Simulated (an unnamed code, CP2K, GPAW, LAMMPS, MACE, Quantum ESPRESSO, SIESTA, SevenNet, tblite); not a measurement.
# Running glassy 97GeO2-3Na2O (mol %) (93 atoms) with SIESTA, part 2 of 2

How do the settings of SIESTA change the result for glassy 97GeO2-3Na2O (mol %) (93 atoms)? A plane-wave run serves as the yardstick.

Program: SIESTA 5.4.2; the method stands at each step. Banners, paths, timers and routine set-up lines are dropped from the logs unmarked, and long logs keep their key lines alone; longer cuts are marked. The potentials were converted by us to PSML.

So far. Step 2 (PBE, DZP, shift 0.01 Ry, mesh 500 Ry): Forces lie 28 % from the reference's. Step 3 (PBE, DZP, shift 0.01 Ry, mesh 150 Ry): Against the first run (28 %), the force difference from the reference is 28 %: the change moves forces by 28 meV/Å r.m.s., so most of the difference comes from elsewhere.

### 4. PBE, DZ, shift 0.01 Ry, mesh 500 Ry

Method: Kohn-Sham DFT, PBE, PseudoDojo 0.4.1 norm-conserving pseudopotentials (converted to PSML), numerical atomic orbitals (DZ), diagonalisation.

The input, input.fdf:

```
SystemLabel cell
NumberOfAtoms 93
NumberOfSpecies 3
%block ChemicalSpeciesLabel
  1 32 Ge
  2 11 Na
  3 8 O
%endblock ChemicalSpeciesLabel
LatticeConstant 1.0 Ang
%block LatticeVectors
  11.29216 0.00000 0.00000
  0.00000 11.29216 0.00000
  0.00000 0.00000 11.29216
%endblock LatticeVectors
PAO.BasisSize DZ
PAO.EnergyShift 0.01 Ry
XC.Functional GGA
XC.Authors PBE
MeshCutoff 500 Ry
%block kgrid_Monkhorst_Pack
  1 0 0 0.0
  0 1 0 0.0
  0 0 1 0.0
%endblock kgrid_Monkhorst_Pack
SolutionMethod diagon
OccupationFunction FD
ElectronicTemperature 580 K
SCF.Mixer.Method Pulay
SCF.Mixer.Weight 0.15
SCF.Mixer.History 8
SCF.Mix Hamiltonian
MaxSCFIterations 300
SCF.DM.Tolerance 1e-04
SCF.H.Tolerance 1.0e-3 eV
WriteForces T
Write.HirshfeldPop T
Write.VoronoiPop T
Write.DM F
Write.H F
XML.Write F
AtomicCoordinatesFormat Fractional
%block AtomicCoordinatesAndAtomicSpecies
[... 93 atom lines left out: the same atoms as in the first run ...]
%endblock AtomicCoordinatesAndAtomicSpecies
```

Launch:

```
OMP_NUM_THREADS=1 mpirun -np 2 siesta < input.fdf > output.txt
```

What it wrote:

```text
Version         : 5.4.2
reinit: System Name:
reinit: System Label: cell
initatom: Reading input for the pseudopotentials and atomic orbitals ----------
Species number:   1 Atomic number:   32 Label: Ge
Species number:   2 Atomic number:   11 Label: Na
Species number:   3 Atomic number:    8 Label: O
Ground state valence configuration (from tables):   4s02  4p02  4d00  4f00
Ground state valence configuration (from tables):   3s01  3p00  3d00  4f00
Ground state valence configuration (from tables):   2s02  2p04  3d00  4f00
---- Processing specs for species: Ge
[... lines left out ...]
        iscf     Eharris(eV)        E_KS(eV)     FreeEng(eV)     dDmax    Ef(eV) dHmax(eV)
[... lines left out ...]
SCF Convergence by DM+H criterion
[... lines left out ...]
SCF cycle converged after 13 iterations
[... lines left out ...]
   Max    3.951112
[... lines left out ...]
   Max    3.951112    constrained
Stress tensor Voigt[x,y,z,yz,xz,xy] (kbar):     -126.56     -131.93     -122.07       -5.49       -9.43       -0.65
[... lines left out ...]
siesta: FreeEng =   -102726.109260
[... lines left out ...]
siesta:         Fermi =      -5.090515
siesta: Stress tensor (static) (eV/Ang**3):
siesta:    -0.078995   -0.000407   -0.005888
siesta:    -0.000407   -0.082343   -0.003425
siesta:    -0.005888   -0.003425   -0.076193
siesta: Cell volume =       1439.895814 Ang**3
siesta: Pressure (static):
siesta:                Solid            Molecule  Units
siesta:           0.00086235          0.00084262  Ry/Bohr**3
siesta:           0.07917712          0.07736559  eV/Ang**3
siesta:         126.85573468        123.95334001  kBar
    Orbital volume contribution        =          25.142206 eV
    (Free)E + p_basis*V_orbitals       =     -102700.967054 eV
    (Free)Eharris+ p_basis*V_orbitals  =     -102700.967044 eV
Hirshfeld Atomic Populations:
Atom #   charge [q] valence [e]  Species
     1     0.587753   13.412247  Ge
     2     0.600053   13.399947  Ge
     3     0.580139   13.419861  Ge
[...]
31     0.249930    8.750070  Na
    32     0.310327    8.689673  Na
    33    -0.269147    6.269147  O
    34    -0.288201    6.288201  O
    35    -0.268859    6.268859  O
[...]
--------------------
 Total    -0.000040
Voronoi Atomic Populations:
Atom #   charge [q] valence [e]  Species
[...]
29     0.669401   13.330599  Ge
    30     0.611806   13.388194  Ge
    31     0.288815    8.711185  Na
    32     0.336244    8.663756  Na
[...]
92    -0.333980    6.333980  O
    93    -0.292087    6.292087  O
--------------------
 Total    -0.000040
```

Numbers from this run, and their distance from the reference:

- r.m.s. force component: 1.389 eV/Å
- r.m.s. difference of force components: 361.5 meV/Å
- longest difference of force vectors: 1793 meV/Å
- force difference over r.m.s. force: 29.7 %
- slope of forces against the reference's: 1.107
- correlation of force components: 0.9701
- gap (highest filled to lowest empty level): 0.6069 eV
- gap difference: -0.3417 eV
- pressure: 12.69 GPa
- pressure difference: 6.263 GPa

This is a coarse setting, run to see what it loses.

Against the first run (28 %), the force difference from the reference is 30 %, with 890 basis functions against 1351.

### 5. A run with a doubtful setting

Edit input.fdf of step 4 so:

```diff
@@ -14,3 +14,3 @@
 %endblock LatticeVectors
-PAO.BasisSize DZ
+PAO.BasisSize QZ3P
 PAO.EnergyShift 0.01 Ry
@@ -31,3 +31,3 @@
 SCF.Mix Hamiltonian
-MaxSCFIterations 300
+MaxSCFIterations 60
 SCF.DM.Tolerance 1e-04
```

What it wrote:

```text
Version         : 5.4.2
reinit: System Name:
reinit: System Label: cell
initatom: Reading input for the pseudopotentials and atomic orbitals ----------
Species number:   1 Atomic number:   32 Label: Ge
Species number:   2 Atomic number:   11 Label: Na
Species number:   3 Atomic number:    8 Label: O
size_name: Incorrect basis-size option specified, active options are:
  SZ or MINIMAL
  SZP, SZSP, SZ1P, SZP1
  DZ
  DZP, DZSP, DZP1, DZ1P or STANDARD
  DZDP, DZP2, DZ2P
  TZ
  TZP, TZSP, TZP1, TZ1P
  TZDP, TZP2, TZ2P
  TZTP, TZP3, TZ3P
stopping program
stopping program
Stopping Program from Node:    0
Stopping Program from Node:    0
```

The program stopped at the start. The fault in the input: an unknown basis size (basis QZ3P).

### 6. All runs compared

Differences are against the plane-wave reference, forces as r.m.s. over components; share is that over the reference's r.m.s. force, slope the least-squares factor from reference forces to these. Total energies of different programs have different zeros and aren't compared.

| run | Δ force, r.m.s. (meV/Å) | share (%) | slope | Δ pressure (GPa) | Δ gap (eV) |
| --- | --- | --- | --- | --- | --- |
| reference | - | - | - | - | - |
| SIESTA PBE, DZP, shift 0.01 Ry, mesh 500 Ry | 341 | 28.0 | 1.176 | 6.65 | -0.222 |
| SIESTA PBE, DZP, shift 0.01 Ry, mesh 150 Ry (coarse) | 341 | 28.0 | 1.175 | 6.79 | -0.223 |
| SIESTA PBE, DZ, shift 0.01 Ry, mesh 500 Ry (coarse) | 362 | 29.7 | 1.107 | 6.26 | -0.342 |

Rows marked coarse were listed beforehand as settings not expected to be converged; some can still land near the reference.

Within one program, basis, potentials and functional, energies share a zero. Each run against its twin at the usual cutoff or grid and solver:

| run | twin | Δ energy (meV/atom) | Δ force, r.m.s. (meV/Å) |
| --- | --- | --- | --- |
| SIESTA PBE, DZP, shift 0.01 Ry, mesh 150 Ry | DZP, shift 0.01 Ry, mesh 500 Ry | -7.90 | 28.4 |

### 7. What came out

```json
{
 "nearest in forces": "a tie at 28 % of 2 runs: SIESTA PBE, DZP, shift 0.01 Ry, mesh 500 Ry; SIESTA PBE, DZP, shift 0.01 Ry, mesh 150 Ry (coarse)"
}
```

**Reading.** The PBE run in local orbitals, coarse settings apart, differs by 28 % (SIESTA PBE, DZP, shift 0.01 Ry, mesh 500 Ry); basis, grid and potentials can all enter. Runs with settings chosen to be coarse differ by 28 % (SIESTA PBE, DZP, shift 0.01 Ry, mesh 150 Ry) to 30 % (SIESTA PBE, DZ, shift 0.01 Ry, mesh 500 Ry), their programs' other errors included. Of the electronic-structure runs, SIESTA PBE, DZP, shift 0.01 Ry, mesh 150 Ry is among the nearest, at 28 %; its pressure misses by +6.8 GPa. SIESTA PBE, DZP, shift 0.01 Ry, mesh 500 Ry stiffens the forces by a factor of 1.18 while following their directions (correlation 0.983); the slopes of the 3 SIESTA runs lie between 1.11 and 1.18. At the same functional, gaps differ from the reference's 0.949 eV by between -0.34 and -0.22 eV. In pressure, SIESTA PBE, DZP, shift 0.01 Ry, mesh 150 Ry misses by +6.8 GPa, at the same functional. The reference's pressure holds the uncorrected Pulay stress of its 60 Ry basis, so small pressure differences, and their order, may be the reference's own error. The quench rate of 60 K/ps is many orders above laboratory rates, so the cell is likely richer in defects and strain than a real sample. The network of bonds at the start is that of the classical potential that made the cell, and needn't be the one that DFT or experiment would give. The electronic-structure runs sample only Γ, in a cell whose shortest periodic width is 11 Å.

[Also dropped from logs without a mark: logging warnings of Python, and SIESTA's first energy breakdown and zero terms.]

[Logs are printed without paths, hosts, clocks, repeated set-up lines and the standing remarks that a program may print on its own settings, such as how far it seeks lower states.]

[Hosts, paths, dates, database ids (printed as entryN), source tags and the programs' standing remarks are cut or masked in the printed files.]

[This study's Quantum ESPRESSO runs used version 7.5.]
